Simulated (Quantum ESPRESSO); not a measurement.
## Fixed-spin-moment curve of AlFe2

How stiff is the total moment of AlFe2, and does E(M) have further minima?

Program: Quantum ESPRESSO 7.5. Level of theory: PBE; plane waves with GBRV 1.5 PBE potentials, no spin-orbit coupling. Results are calculated unless marked as measured.

Report form: the programs' logs are mostly left out.

## 1. The starting structure

It takes space group P6/mmm (No. 191, hexagonal). Conventional cell: a = 4.135 Å, b = 4.135 Å, c = 2.552 Å, α = 90.00°, β = 90.00°, γ = 120.00°. Nearest to Al lie 2 Al at 2.55 Å and 12 Fe at 2.71 Å. Fe has 5 Fe at 2.39 to 2.55 Å and 6 Al at 2.71 Å nearest. Farther neighbours are not listed.

The cell comes from Materials Project 2023-11-01, a database of computed structures, and need not be the stable phase.

## 2. The free run

Contents of pw.in:

```
&CONTROL
  calculation = 'scf'
  prefix = 'pwscf'
  outdir = './tmp'
  pseudo_dir = './pseudo'
  disk_io = 'nowf'
  tprnfor = .true.
  tstress = .true.
/
&SYSTEM
  ibrav = 0
  celldm(1) = 8
  nat = 3
  ntyp = 2
  ecutwfc = 40
  ecutrho = 280
  nbnd = 28
  occupations = 'smearing'
  smearing = 'fd'
  degauss = 0.00734986
  nspin = 2
  starting_magnetization(1) = 0
  starting_magnetization(2) = 0.175
/
&ELECTRONS
  conv_thr = 6d-09
  electron_maxstep = 150
  mixing_beta = 0.3
/
ATOMIC_SPECIES
Al     26.9815 al_pbe_v1.uspp.F.UPF
Fe     55.8450 fe_pbe_v1.5.uspp.F.UPF
CELL_PARAMETERS alat
   0.9767338175202    0.0000000000000    0.0000000000000
  -0.4883669087601    0.8458762987189    0.0000000000000
   0.0000000000000    0.0000000000000    0.6028703493403
ATOMIC_POSITIONS crystal
Al      0.0000000000    0.0000000000    0.0000000000
Fe      0.3333333300    0.6666666700    0.5000000000
Fe      0.6666666700    0.3333333300    0.5000000000
K_POINTS automatic
10 10 10 0 0 0
```

The run is started by

```sh
> OMP_NUM_THREADS=1 mpirun -n 2 pw.x -nk 2 -in pw.in > pw.out
```

Elapsed: 23 s, on 2 MPI ranks of Intel Xeon 6975P-C (Granite Rapids), shared host; peak memory 0.27 GiB.

Spin moment in the atom's sphere by atom:

```
atom  spin moment in the atom's sphere (μB)
 Al1                                  -0.07
 Fe2                                   2.28
 Fe3                                   2.28
```

This step gave:

- smearing term TS: 0.07411 eV
- pressure: 0.3039 GPa
- magnetization: 4.53 μB
- absolute magnetization: 4.862 μB
- final state: ferromagnetic

## 3. Moment fixed at 0 μB

The two spin channels are filled to separate Fermi energies, so that the total moment meets the target. Half of the up one less the down one is the slope dE/dM.

pw.in, as its differences from that of step 2:

```diff
@@ -22,3 +22,4 @@
   starting_magnetization(1) = 0
-  starting_magnetization(2) = 0.175
+  starting_magnetization(2) = 0.0088
+  tot_magnetization = 0
 /
```

It took 22 s on 2 MPI ranks; peak memory 0.27 GiB.

Read from the output:

```
magnetization                                 : 0 μB
absolute magnetization                        : 0 μB
half the difference of the two Fermi energies : 0 meV
largest moment                                : 0 μB
```

## 4. Moment fixed at 0.611 μB

pw.in, as its differences from that of step 3:

```diff
@@ -16,3 +16,3 @@
   ecutrho = 280
-  nbnd = 28
+  nbnd = 29
   occupations = 'smearing'
@@ -22,4 +22,4 @@
   starting_magnetization(1) = 0
-  starting_magnetization(2) = 0.0088
-  tot_magnetization = 0
+  starting_magnetization(2) = 0.0191
+  tot_magnetization = 0.611
 /
```

It took 24 s on 2 MPI ranks; peak memory 0.28 GiB.

Spin moment in the atom's sphere by atom:

```
atom  spin moment in the atom's sphere (μB)
 Al1                                 -0.018
 Fe2                                  0.323
 Fe3                                  0.323
```

Numbers from this step:

```
magnetization                                 : 0.611 μB
absolute magnetization                        : 0.71 μB
half the difference of the two Fermi energies : -73.6 meV
```

## 5. Moment fixed at 1.223 μB

pw.in, as its differences from that of step 4:

```diff
@@ -22,4 +22,4 @@
   starting_magnetization(1) = 0
-  starting_magnetization(2) = 0.0191
-  tot_magnetization = 0.611
+  starting_magnetization(2) = 0.0382
+  tot_magnetization = 1.223
 /
```

The job ended after 24 s (2 MPI ranks; peak memory 0.28 GiB; 48 s of CPU time).

This step gave:

| Item | Value |
| --- | --- |
| magnetization | 1.223 μB |
| absolute magnetization | 1.418 μB |
| half the difference of the two Fermi energies | -146.5 meV |
| largest moment | 0.6455 μB |

## 6. What a mistake does

One input was spoiled on purpose, to see how the program answers.

Contents of pw.in:

```
&CONTROL
  calculation = 'scf'
  prefix = 'pwscf'
  outdir = './tmp'
  pseudo_dir = './pseudo'
  disk_io = 'nowf'
  tprnfor = .true.
  tstress = .true.
/
&SYSTEM
  ibrav = 0
  nat = 3
  ntyp = 2
  ecutwfc = 40
  ecutrho = 280
  nbnd = 28
  occupations = 'smearing'
  smearing = 'fd'
  degauss = 0.00734986
  nspin = 2
  starting_magnetization(1) = 0
  starting_magnetization(2) = 0.175
/
&ELECTRONS
  conv_thr = 6d-09
  electron_maxstep = 100
  mixing_beta = 0.3
/
ATOMIC_SPECIES
Al     26.9815 al_pbe_v1.uspp.F.UPF
Fe     55.8450 fe_pbe_v1.5.uspp.F.UPF
CELL_PARAMETERS angstrom
   4.1349222188    0.0000000000    0.0000000000
  -2.0674611094    3.5809476842    0.0000000000
   0.0000000000    0.0000000000    2.5522020000
ATOMIC_POSITIONS crystal
Al      0.0000000000    0.0000000000    0.0000000000
Fe      0.3333333300    0.6666666700    0.5000000000
Fe      0.6666666700    0.3333333300    0.5000000000
K_POINTS automatic
0 10 10 0 0 0
```

Elapsed: 0.68 s, on 2 MPI ranks; peak memory 0.05 GiB.

The run ended with an error.

The program's message: “card_kpoints (1): invalid values for nk1, nk2, nk3”

The fault put into the input: a mesh with a zero.

## 7. E(M)

The runs not shown differ in the target, the start and the number of states alone. The point at 4.53 μB is the free run, entered with slope zero.

Table of energy over the lowest by total spin moment:

```
total spin moment (μB a cell)  energy over the lowest (meV a cell)
                         0.00                                  611
                         0.61                                  588
                         1.22                                  521
                         1.83                                  411
                         2.45                                  275
                         3.06                                  163
                         3.67                                 74.4
                         4.28                                 8.75
                         4.53                                    0
                         4.89                                 23.6
                         5.50                                  196
                         6.12                                  615
```

The dE/dM by total spin moment:

```
total spin moment (μB a cell)  dE/dM (meV/μB)
                         0.00          0.0189
                         0.61           -73.6
                         1.22            -146
                         1.83            -209
                         2.45            -219
                         3.06            -155
                         3.67            -134
                         4.28           -65.5
                         4.53               0
                         4.89             138
                         5.50             466
                         6.12            1018
```

The largest site moment by total spin moment:

```
total spin moment (μB a cell)  largest site moment (μB)
                         0.00                    2.3e-5
                         0.61                     0.323
                         1.22                     0.646
                         1.83                     0.966
                         2.45                      1.28
                         3.06                      1.58
                         3.67                      1.88
                         4.28                      2.17
                         4.53                      2.28
                         4.89                      2.43
                         5.50                      2.67
                         6.12                      2.87
```

## 8. Outcome

- moment of the free run: 4.53 μB a cell
- energy at zero total moment: 611 meV a cell over the lowest
- ΔE/ΔM² from the lowest point to 4.89 and to 4.28 μB: 179 and 140 meV/μB²

**Reading.** At zero total moment the site moments vanish, so the 611 meV a cell is the energy of forming them. The points show one minimum alone. All runs start parallel; opposed orders may lie lower. Energies are free energies at an electronic temperature of 1160 K, which lowers moments and differences where the moments are itinerant.

[Logs and program files are shortened in this print: banners, set-up blocks, solver, clock and traceback lines can be left out without a mark of their own.]

[Logs are printed without paths, hosts, clocks, repeated set-up lines and the standing remarks that a program may print on its own settings, such as how far it seeks lower states.]

[Hosts, paths, dates, database ids (printed as entryN), source tags and the programs' standing remarks are cut or masked in the printed files.]

[Where a cell is said to come from a database of computed structures, the database is the Materials Project.]
